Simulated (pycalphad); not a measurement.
# Phase fractions of Al-1.858Li-1.026Mg (wt.%)

Computed with pycalphad from the COST 507 light-alloy database (1999), at 1 atm. The database dates from 1999; later assessments differ in places, in temperatures and in the compounds included. Phase fractions are per mole of atoms. Kinetics are ignored, which matters at the lower temperatures.

```csv
T (K),LIQUID,FCC_A1,ALLI
660,-,1.000,-
620,-,0.977,0.023
580,-,0.950,0.050
540,-,0.926,0.074
500,-,0.907,0.093
460,-,0.891,0.109
420,-,0.879,0.121
380,-,0.870,0.130
```

Database names, with the compositions (at.%) that they take in these runs: ALLI: Al 52 Li 47. FCC_A1 is fcc.
